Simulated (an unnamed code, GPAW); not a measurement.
# STM contrast on Ta2CCl2 MXene bilayer, AA, part 2 of 3

What would a tunnelling microscope show on Ta2CCl2 MXene bilayer, AA?

GPAW 26.7.0 and the unnamed code; unnamed-code plane waves; layer without images along its normal, relaxation of atoms and in-plane cell, with D3(BJ) dispersion (the session's first sound run).

So far. Step 2 (Relaxation): The relaxation lowered the energy of the cell by 1.74 eV.

## Step 3: Plane waves, PBE

The work function is the vacuum plateau of the electrostatic potential less the Fermi level; a dipole layer lets the two faces have plateaus of their own.

This step: GPAW, PAW setups; slab in vacuum (GPAW 26.7.0).

The cell differs from the one that the last finished run ended in (c 54.117 → 28.539 Å).

File run.py:

```python
import json
import numpy as np
from ase import Atoms
from ase.dft.stm import STM
from gpaw import GPAW, PW

slab = Atoms(
    ['Cl', 'Ta', 'C', 'Ta', 'Cl', 'Cl', 'Ta', 'C', 'Ta', 'Cl'],
    positions=[
        [0.00000, 1.89668, 7.00000],
        [1.64257, 0.94834, 8.81321],
        [0.00000, -0.00000, 9.88544],
        [0.00000, 1.89668, 10.95985],
        [1.64257, 0.94834, 12.76493],
        [0.00000, 1.89668, 15.77450],
        [1.64257, 0.94834, 17.57957],
        [-0.00000, 0.00000, 18.65398],
        [0.00000, 1.89668, 19.72622],
        [1.64257, 0.94834, 21.53942]],
    cell=[[3.28514, 0.0, 0.0], [-1.64257, 2.84502, -0.0], [0.0, -0.0, 28.5394]],
    pbc=[True, True, False])

slab.calc = GPAW(mode=PW(500), xc='PBE', kpts={'size': (12, 12, 1), 'gamma': True},
                 occupations={'name': 'fermi-dirac', 'width': 0.05}, nbands='160%',
                 convergence={'density': 1e-05}, maxiter=200,
                 poissonsolver={'dipolelayer': 'xy'},
                 symmetry={'tolerance': 1e-3}, txt='slab.txt')
result = {}
energy = slab.get_potential_energy()
fermi = slab.calc.get_fermi_level()
v = slab.calc.get_electrostatic_potential().mean((0, 1)) - fermi
n = slab.calc.get_pseudo_density().mean((0, 1))
L = slab.cell[2, 2]
z = np.arange(len(v)) * L / len(v)
low, high = slab.positions[:, 2].min(), slab.positions[:, 2].max()
below, above = np.interp([low - 4.8, high + 4.8], z, v)
slopes = [np.interp(x, z, np.gradient(v, z)) for x in (low - 4.8, high + 4.8)]
eps = np.array([[slab.calc.get_eigenvalues(k, s) for k in range(len(slab.calc.get_ibz_k_points()))]
                for s in range(slab.calc.get_number_of_spins())]) - fermi
top, bottom = eps[eps < 0].max(), eps[eps > 0].min()
dipole = slab.get_dipole_moment()[2]
print(f'energy {energy:.4f} eV, Fermi level {fermi:.4f} eV, dipole {dipole:.5f} e A')
print(f'potential 4.8 A off the faces, from the Fermi level: lower {below:.4f} eV, upper {above:.4f} eV')
print(f'slope of the potential there: lower {slopes[0]:.5f}, upper {slopes[1]:.5f} eV/A')
print(f'nearest levels on the mesh: {top:.4f} and {bottom:.4f} eV')
print('magnetic moment', round(slab.get_magnetic_moment(), 3))
result.update(energy=energy, fermi=fermi, dipole=dipole, below=below, above=above, slopes=slopes, edges=[top, bottom],
              z=z.tolist(), v=v.tolist(), n=n.tolist(), positions=slab.positions.tolist(),
              forces=slab.get_forces(apply_constraint=False).tolist(), moments=slab.get_magnetic_moments().tolist())

# Images need the states of the whole zone, up to time reversal
slab.calc = slab.calc.fixed_density(symmetry={'point_group': False}, txt='states.txt',
                                    convergence={'bands': 'CBM+1.3'})
stm = STM(slab)
result['stm'] = []
for bias in [-1.0, 1.0]:
    height = high + 3.0
    current = stm.get_averaged_current(bias, height)
    x, y, h = stm.scan(bias, current)
    i, f = divmod(height / L * stm.ldos.shape[2], 1)
    I = abs((1 - f) * stm.ldos[:, :, int(i)] + f * stm.ldos[:, :, int(i) + 1])
    print(f'bias {bias} V: mean current at 3.0 A {current:.4e}, corrugation {np.ptp(h):.4f} A')
    result['stm'].append(dict(bias=bias, current=current, h=(h - high).tolist(), I=I.tolist()))
json.dump(result, open('result.json', 'w'))
```

Started as:

```
> OMP_NUM_THREADS=1 OPENBLAS_NUM_THREADS=1 python run.py
```

Numbers of over 12 decimals in the logs are rounded to 6 here.

The log of the run:

```text
energy -74.1330 eV, Fermi level 4.7959 eV, dipole 0.00078 e A
potential 4.8 A off the faces, from the Fermi level: lower 3.6323 eV, upper 3.6166 eV
slope of the potential there: lower -0.00007, upper 0.00007 eV/A
nearest levels on the mesh: -0.0029 and 0.0074 eV
magnetic moment 0.0
bias -1.0 V: mean current at 3.0 A 1.5492e-05, corrugation 0.1450 A
bias 1.0 V: mean current at 3.0 A 8.4225e-05, corrugation 0.1098 A
```

Numbers from this step:

| Property | Result |
| --- | --- |
| dipole along the normal | 7.76e-4 e·Å |
| levels nearest the Fermi level on the mesh | -0.002867, 0.007416 eV from the Fermi level |
| upper work function | 3.617 eV |
| lower work function | 3.632 eV |
| corrugation -1 | 0.1450 Å |
| corrugation 1 | 0.1098 Å |

The electrostatic potential energy of an electron (without an applied field's), less the Fermi level, planar mean oscillates, so the rows of the table below give means over windows of 1 Å about each position, cut where the curve ends. Its maxima inside the range that stand out by 2 % of the span (Å: eV): 7.8: -4.73, 9.5: -11.9, 10.3: -12.0, 12.0: -4.82, 14.3: 2.98, 16.6: -4.82, 18.3: -12.0, 19.0: -11.9, 20.7: -4.75. Its minima: 7.0: -18.9, 8.8: -22.4, 9.9: -14.2, 10.9: -22.5, 12.7: -19.1, 15.8: -19.1, 17.6: -22.5, 18.6: -14.2, 19.7: -22.4, 21.5: -19.0.

Table of electrostatic potential energy of an electron (without an applied field's), less the Fermi level, planar mean by z; means over each step:

z (Å), electrostatic potential energy of an electron (without an applied field's), less the Fermi level, planar mean (eV) and a bar from the least value:
```
        0        3.6 ##############################
        1        3.6 ##############################
        2        3.6 ##############################
        3        3.6 ##############################
        4        3.6 ##############################
        5        3.5 ##############################
        6        1.1 ###########################
        7      -13.2 #######
        8       -8.5 ##############
        9      -18.4 
       10      -13.0 ########
       11      -18.8 
       12       -7.6 ###############
       13      -11.5 ##########
       14        2.2 ############################
       15       -1.6 #######################
       16      -12.7 ########
       17      -11.9 #########
       18      -16.6 ###
       19      -14.2 ######
       20      -16.9 ###
       21       -9.1 #############
       22       -7.5 ###############
       23        3.1 #############################
       24        3.6 ##############################
       25        3.6 ##############################
       26        3.6 ##############################
       27        3.6 ##############################
       28        3.6 ##############################
```

The pseudo valence density, planar mean oscillates, so the rows of the table below give means over windows of 1 Å about each position, cut where the curve ends. Its maxima inside the range that stand out by 2 % of the span (Å: e/Å³): 7.2: 0.534, 8.8: 1.26, 11.0: 1.25, 12.6: 0.530, 16.0: 0.530, 17.5: 1.25, 19.8: 1.26, 21.3: 0.534. Its minima: 8.0: 0.330, 9.9: 0.631, 11.8: 0.331, 14.3: 0.0360, 16.7: 0.331, 18.6: 0.631, 20.5: 0.330.

The pseudo valence density, planar mean by z; means over each step:

```csv
z (Å),"pseudo valence density, planar mean (e/Å³)"
3,1.1e-5
4,2.1e-4
5,0.00545
6,0.145
7,0.487
8,0.466
9,1.00
10,0.664
11,0.994
12,0.425
13,0.444
14,0.0846
15,0.241
16,0.482
17,0.614
18,0.909
19,0.737
20,0.872
21,0.439
22,0.367
23,0.0355
24,0.00120
25,5.1e-5
```

Tip height over the top atom over a1 and a2. Sample bias -1 V, constant current at the mean current 3.0 Å over the top atom.

Ten even steps from '_' (2.94 Å) to '@' (3.09 Å):
```
....::::::::------------::::::::....
..::::::::::::::::::::::::::::::....
::::::....................::::::::::
::::::......______......::::::------
--::::....________....::::----------
----::..__________..::----====++====
==--::..________..::--==++++****++++
==--::..______..::--==++**######**++
==--::........::--==**##%%%%%%%%##**
==--::......::--==**##%%@@@@@@%%##**
==--::....::--==++##%%@@@@@@@@%%##++
--::::..::::--++**%%@@@@@@@@@@%%**++
--::::::::--==++##%%@@@@@@@@%%##++==
::::::::::--==**##%%@@@@@@%%##**==--
::::::::----++**##%%%%%%%%##**++----
......::----==++**######**++==----::
......::----==++++****++++==----::..
......::::----==========----::::....
```
Columns: a1 from 0 to 0.944; rows upwards: a2 from 0 to 0.944.

Local density of states summed over the bias window over a1 and a2. Sample bias -1 V, constant height 3.0 Å over the top atom.

Values in units of 1e-5 arbitrary, 12 rows by 16 columns, each cell a mean:
```
1.4 1.4 1.5 1.5 1.5 1.5 1.5 1.5 1.5 1.5 1.5 1.5 1.5 1.5 1.4 1.4
1.5 1.5 1.5 1.4 1.4 1.4 1.4 1.4 1.4 1.4 1.4 1.5 1.5 1.5 1.5 1.5
1.5 1.5 1.5 1.4 1.4 1.4 1.4 1.4 1.4 1.4 1.5 1.5 1.5 1.5 1.5 1.5
1.5 1.5 1.4 1.4 1.4 1.4 1.4 1.4 1.4 1.5 1.5 1.5 1.6 1.6 1.6 1.6
1.6 1.5 1.5 1.4 1.4 1.4 1.4 1.4 1.5 1.5 1.6 1.7 1.7 1.7 1.7 1.6
1.6 1.5 1.5 1.4 1.4 1.4 1.4 1.5 1.6 1.6 1.7 1.7 1.8 1.8 1.7 1.7
1.6 1.5 1.5 1.4 1.4 1.5 1.5 1.6 1.7 1.8 1.8 1.8 1.8 1.8 1.7 1.7
1.5 1.5 1.5 1.4 1.5 1.5 1.6 1.7 1.8 1.8 1.9 1.9 1.8 1.8 1.7 1.6
1.5 1.5 1.5 1.5 1.5 1.6 1.6 1.7 1.8 1.8 1.9 1.8 1.8 1.7 1.6 1.6
1.5 1.5 1.5 1.5 1.5 1.6 1.7 1.7 1.8 1.8 1.8 1.8 1.7 1.6 1.6 1.5
1.4 1.4 1.5 1.5 1.5 1.6 1.6 1.7 1.7 1.7 1.7 1.6 1.6 1.5 1.5 1.5
1.4 1.4 1.5 1.5 1.5 1.5 1.6 1.6 1.6 1.6 1.6 1.6 1.5 1.5 1.5 1.4
```
Columns: a1 from 0 to 0.944; rows upwards: a2 from 0 to 0.944.

Tip height over the top atom over a1 and a2. Sample bias 1 V, constant current at the mean current 3.0 Å over the top atom.

Ten even steps from '_' (2.96 Å) to '@' (3.07 Å):
```
______....::::::----::::::....______
____..........::::::..........______
....................................
............______..................
::::......________......::::::----::
--::....__________....::----======--
--::::..________..::::--==++++++++==
==--::..______..::--==++****##****++
==--::........::--==**####%%%%####**
==::..........::==**##%%%%@@%%%%##**
--::........::--++##%%@@@@@@@@%%##++
--::......::--==**##%%@@@@@@%%##**==
::........::--++**%%@@@@@@@@%%**++--
..........::==++##%%%%@@%%%%##++==::
..____....--==++**##%%%%##**++==--..
______....--==++**######**++==--....
______....::--==++****++==--::....__
______....::----======----::....____
```
Columns: a1 from 0 to 0.944; rows upwards: a2 from 0 to 0.944.

Local density of states summed over the bias window over a1 and a2. Sample bias 1 V, constant height 3.0 Å over the top atom.

Ten even steps from '0' (7.80 × 1e-5 arbitrary) to '9' (9.65 × 1e-5 arbitrary):
```
000112223322211000
001111122211111000
111111111111111111
111111000111111111
221110000111222332
321100000112334443
322100001223455554
432100012345666665
432111123456788765
421111124578898875
321111235689999865
321112346789998764
211112356899998653
111112456889886542
100113456788765431
000113456676654311
000112345555432110
000112334443321100
```
Columns: a1 from 0 to 0.944; rows upwards: a2 from 0 to 0.944.

Force by atom:

```csv
atom,x (eV/Å),y (eV/Å),z (eV/Å),size
Cl1,0.000,0.000,-0.117,0.117
Ta2,0.000,0.000,-0.164,0.164
C3,0.000,0.000,-0.004,0.004
Ta4,0.000,0.000,0.085,0.085
Cl5,0.000,0.000,0.021,0.021
Cl6,0.000,0.000,-0.021,0.021
Ta7,0.000,0.000,-0.085,0.085
C8,0.000,0.000,0.004,0.004
Ta9,0.000,0.000,0.164,0.164
Cl10,0.000,0.000,0.117,0.117
```

The potential is flat to 6.6e-5 eV/Å where it is read, so the vacuum is wide enough. The geometry is the other program's minimum (found with a dispersion term); here the largest force on a free atom is 0.16 eV/Å.

## Step 4: A second plane-wave code

A second program with its own datasets checks the number independently.

This step: unnamed-code plane waves; slab in vacuum with a dipole correction (unnamed code).

File input.yaml:

```yaml
crystal:
  lattice:
    - [3.2851410863, 0.0, 0.0]
    - [-1.6425705431, 2.8450156357, 0.0]
    - [0.0, 0.0, 54.1165050337]
  atoms:
    - { symbol: Cl, position: [0.3333333333, 0.6666666667, 0.1350681048] }
    - { symbol: Ta, position: [0.6666666667, 0.3333333333, 0.168573702] }
    - { symbol: C, position: [0.0, 0.0, 0.1883871982] }
    - { symbol: Ta, position: [0.3333333333, 0.6666666667, 0.2082408793] }
    - { symbol: Cl, position: [0.6666666667, 0.3333333333, 0.2415961492] }
    - { symbol: Cl, position: [0.3333333333, 0.6666666667, 0.2972090175] }
    - { symbol: Ta, position: [0.6666666667, 0.3333333333, 0.3305642874] }
    - { symbol: C, position: [0.0, 0.0, 0.3504179684] }
    - { symbol: Ta, position: [0.3333333333, 0.6666666667, 0.3702314647] }
    - { symbol: Cl, position: [0.6666666667, 0.3333333333, 0.4037370619] }
kpoints:
  mp_grid: { grid: [12, 12, 1] }
hamiltonian:
  xc: pbe
scf:
  occupations: { method: fermi_dirac, width: 0.05 }
efield:
  axis: 3
  dipole_correction: true
  ramp_width: 0.05
output:
  forces: true
  band_densities: [{ e_range: [-1.0, 0] }, { e_range: [0, 1.0] }]
  write_potential: true
  write_density: true
  volumetric_format: npy
```

Started as:

```
> dft run input.yaml --threads 4 --pin off --max-ram 8192MiB --backend cpu --events-out ev --progress --plain --runs-dir out
```

The log of the run:

```text
[...]
Crystal: 10 atoms, lattice volume = 505.788 Å³
Basis set: ecut = 420 eV, 10093 PW (Γ), exchange–correlation on 48×48×750 points (8 copies of the dense FFT grid, shifted against one another)
Bands: 54, of which v1, the nominal top of the filled ones, is band 44 counted from 1 (43 counted from 0)
Symmetry: 6 space group operations
k-points: 19 of 144 (time reversal used)
[...]
SCF iter   1: F=—  HF=-44558.056364 eV  |F-HF|=—  |Δ(HF+E_count)|=         —  Δρ=4.89e-3  dr2=9.63e-1  ethr=1.77e-3  p=-0.000 e·Å  D=-5.49e-8 V/Å  ΔV_dip=0.00 eV  dr2_dipole=6.42e-8  V_vac-E_F(+/−)=5.22/5.22 eV  ⟨swp⟩=9.8  Hψ=5542  notcnv=0  defer=4
efield: sawtooth ramp at fractional position 0.7444 (placed from the atoms, in the widest stretch of the axis that holds none; the zero of the levels goes with the place), width 0.0500; the density the first Hamiltonian is built on has a dipole p = -0.000 e·Å; the dipole correction subtracts the counter field D = -5.49e-8 V/Å, which shifts the + side's vacuum level by +0.00 eV against the − side's; the planar-averaged density in the ramp window peaks in size at 1.1e-6 e/Å³
[...]
SCF iter   2: F=—  HF=-44557.997141 eV  |F-HF|=—  |Δ(HF+E_count)|=   5.92e-2  Δρ=4.83e-3  dr2=5.98e-1  ethr=1.09e-3  p=-0.000 e·Å  D=-2.66e-5 V/Å  ΔV_dip=0.00 eV  dr2_dipole=1.92e-9  V_vac-E_F(+/−)=2.91/2.91 eV  ⟨swp⟩=3.9  Hψ=1964  notcnv=0  defer=32
[...]
SCF iter   7: F=-44557.898900 eV  HF=-44557.898899 eV  |F-HF|=2.39e-7  |Δ(HF+E_count)|=   3.24e-7  Δρ=5.40e-6  dr2=8.50e-8  ethr=1.14e-10  p=0.000 e·Å  D=4.15e-8 V/Å  ΔV_dip=-0.00 eV  dr2_dipole=3.10e-11  V_vac-E_F(+/−)=3.61/3.61 eV  ⟨swp⟩=19.8  Hψ=10702  notcnv=0
SCF 1 converged in 7 iterations: F = -44557.898900 eV  dr2 = 8.50e-8
[...]
WARN: The output density's exchange-correlation potential varies sharply where the density is thin. Do not read a vacuum level from v_tot or v_xc, or from such a field of the output density. On a cell that repeats whose density bears no net charge and no dipole along the vacuum's axis use v_es (v_loc + v_h of the components); under efield.dipole_correction with no amplitude use v_es + v_field, which holds any externa [...]
SCF converged after 7 iterations
Free energy (F): -44557.898900 eV
[...]
Internal energy: -44557.881267 eV  (E = F + TS)
E sigma→0 (E₀):  -44557.890083 eV
Entropy (-TS):   -0.017633 eV (-1.763 meV/atom)
Fermi energy:    1.978071 eV
Dipole field:    D = -0.000005 V/Å  (p = -0.000013 e·Å, saw-weighted, corrected)
Work function:   Φ+ = 3.6103 eV   Φ− = 3.6101 eV
Levels:          The Fermi level and band energies are counted from a zero that moves with the ramp; work functions are not
[...]
--- Forces (eV/Å), atoms counted from 1 ---
  atom   1  Cl     0.00000000    -0.00000000    -0.12326680
  atom   2  Ta    -0.00000000     0.00000000    -0.08378807
  atom   3  C      0.00000000    -0.00000000    -0.00521033
  atom   4  Ta     0.00000000    -0.00000000     0.00550511
  atom   5  Cl    -0.00000000     0.00000000     0.02757013
  atom   6  Cl     0.00000000    -0.00000000    -0.02757113
  atom   7  Ta    -0.00000000     0.00000000    -0.00550004
  atom   8  C     -0.00000000     0.00000000     0.00520961
  atom   9  Ta     0.00000000    -0.00000000     0.08378565
  atom  10  Cl    -0.00000000     0.00000000     0.12326553
  max |Σ_I F_I| component: 3.40e-7 eV/Å
--- Band table (eV; the first three rows and the last of 19) ---
  k-point 0: bands = [... 40 lower, 0.1542, 0.1542, 0.1564, 0.1564, 1.5113, 1.5227, 3.0908, 3.0908, ... 6 higher]
  k-point 1: bands = [... 40 lower, 0.0093, 0.0148, 0.3396, 0.3446, 1.5302, 1.5596, 2.7839, 2.8205, ... 6 higher]
  k-point 2: bands = [... 40 lower, -0.4594, -0.4466, 0.8012, 0.8101, 1.5711, 1.6405, 2.5303, 2.6930, ... 6 higher]
  k-point 18: bands = [... 40 lower, 0.8723, 0.9842, 1.2583, 1.2583, 1.2667, 1.2667, 3.5752, 3.8279, ... 6 higher]
--- Band densities, each state counted as filled ---
  window                                       electrons  max residual (eV)  cut levels
  e_range: [-1, 0]                              2.416667             3.2e-9           0
  e_range: [0, 1]                               3.750000             3.6e-4           0
```

The job ended after 19 s (4 threads; peak memory 1.3 GiB).

The column dr2 measures how far the density is from self-consistency, as an energy; F and HF (Harris–Foulkes) agree once it is small.

Numbers from this step:

* free energy: -44557.8989 eV
* symmetry operations: 6
* upper work function: 3.610 eV
* lower work function: 3.610 eV
* dipole along the normal: -1.30e-5 e·Å
* dipole field: -4.67e-6 V/Å
* vacuum level above: 5.588 eV
* vacuum level below: 5.588 eV
* corrugation e range -1 0 3: 0.1422 Å
* decay e range -1 0: 1.115 Å⁻¹
* apparent barrier e range -1 0: 4.733 eV, hbar² kappa² / 2m (holds the in-plane momentum too)
* corrugation e range 0 1 3: 0.1062 Å
* decay e range 0 1: 0.9729 Å⁻¹
* apparent barrier e range 0 1: 3.606 eV, hbar² kappa² / 2m (holds the in-plane momentum too)

The electrostatic potential energy of an electron (with the applied field's), less the Fermi level, planar mean oscillates, so the rows of the table below give means over windows of 2.31 Å about each position, cut where the curve ends. Its maxima inside the range that stand out by 2 % of the span (Å: eV): 8.1: -4.93, 10.5: -12.1, 12.3: -5.08, 14.6: 2.97, 16.9: -5.07, 18.8: -12.1, 21.1: -4.93. Its minima: 7.4: -9.86, 9.1: -17.7, 11.3: -17.8, 13.0: -9.89, 16.2: -9.90, 17.9: -17.8, 20.1: -17.8, 21.8: -9.86.

Electrostatic potential energy of an electron (with the applied field's), less the Fermi level, planar mean against z; means over each step:

```csv
z (Å),"electrostatic potential energy of an electron (with the applied field's), less the Fermi level, planar mean (eV)"
1.16,3.61
3.46,3.61
5.77,1.99
8.08,-9.99
10.39,-14.1
12.70,-7.64
15.01,-0.994
17.32,-11.3
19.63,-13.4
21.94,-4.88
24.25,3.52
26.56,3.61
28.87,3.61
31.18,3.61
33.49,3.61
35.80,3.61
38.11,3.61
40.42,3.61
42.73,3.61
45.04,3.61
47.35,3.61
49.66,3.61
51.97,3.61
```

The valence density, planar mean oscillates, so the rows of the table below give means over windows of 1.73 Å about each position, cut where the curve ends. Its maxima inside the range that stand out by 2 % of the span (Å: e/Å³): 7.5: 0.530, 9.2: 1.06, 11.1: 1.06, 12.8: 0.531, 16.3: 0.531, 18.0: 1.06, 19.9: 1.06, 21.6: 0.530. Its minima: 8.2: 0.332, 10.2: 0.633, 12.3: 0.339, 14.6: 0.0361, 16.9: 0.341, 18.9: 0.633, 20.9: 0.333.

Valence density, planar mean against z; means over each step:

```csv
z (Å),"valence density, planar mean (e/Å³)"
2.59,2.4e-6
4.32,4.1e-4
6.05,0.111
7.78,0.469
9.51,0.848
11.24,0.819
12.97,0.434
14.70,0.121
16.43,0.456
18.16,0.847
19.89,0.836
21.62,0.443
23.35,0.0572
25.08,1.8e-4
26.81,1.2e-6
```

(Continued in part 3 of 3.)

[Logs are printed without paths, hosts, clocks, repeated set-up lines and the standing remarks that a program may print on its own settings, such as how far it seeks lower states.]

[Hosts, paths, dates, database ids (printed as entryN), source tags and the programs' standing remarks are cut or masked in the printed files.]
